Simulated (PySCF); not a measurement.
Gas-phase reaction: 4 SiHF2 + O2 + 4 H ⇌ 2 H3SiOH + 2 SiF4

Method: PySCF energies plus ideal-gas RRHO corrections (1 bar). † marks an energy on the PBE0/def2-TZVP geometry and frequencies; other levels use their own. MP2 and CCSD(T) freeze the core. Open shells (unrestricted): SiHF2 (multiplicity 2), O2 (multiplicity 3), H (multiplicity 2); the rest are closed-shell singlets. SiHF2, H3SiOH: computed as isolated molecules; such fragments, hydroxides, amides, oligomers or adducts are transient or little studied in the gas. MP2 isn't extrapolated to the basis-set limit; its ΔH°(298 K) is -2140.4 kJ in def2-SVP and -2266.4 kJ in def2-TZVPP. CCSD(T) isn't extrapolated to the basis-set limit; its ΔH°(298 K) is -2162.7 kJ in def2-SVP and -2285.7 kJ in def2-TZVPP. The harmonic model lacks anharmonicity and excited electronic states, which grow with temperature; levels with a mode under 35 cm⁻¹ are left out. Internal rotation in H3SiOH is treated as a harmonic vibration of one conformer, which makes the entropy rough.

ΔH° and ΔS° at 298 K: BLYP/def2-TZVP† -2105 kJ, -669 J/K; CCSD(T)/def2-SVP† -2163 kJ, -669 J/K; MP2/def2-SVP† -2140 kJ, -669 J/K; MP2/def2-TZVPP† -2266 kJ, -669 J/K; PBE/def2-SVP -2051 kJ, -669 J/K; ωB97X-V/def2-TZVP† -2239 kJ, -669 J/K.

**Question.** With the heat capacities included, give log10 K (1 bar) at 500, 800, 1400, 2000, 2500 K from BLYP/def2-TZVP†, CCSD(T)/def2-SVP†, MP2/def2-SVP†, MP2/def2-TZVPP†, PBE/def2-SVP, ωB97X-V/def2-TZVP†.

**Answer.** 
```tsv
T (K)	BLYP/def2-TZVP†	CCSD(T)/def2-SVP†	MP2/def2-SVP†	MP2/def2-TZVPP†	PBE/def2-SVP	ωB97X-V/def2-TZVP†
500	184.7	190.7	188.4	201.6	179.1	198.7
800	101.8	105.6	104.1	112.4	98.3	110.6
1400	42.5	44.7	43.8	48.5	40.5	47.5
2000	18.8	20.3	19.8	23.0	17.5	22.3
2500	7.8	9.0	8.6	11.2	6.8	10.6
```
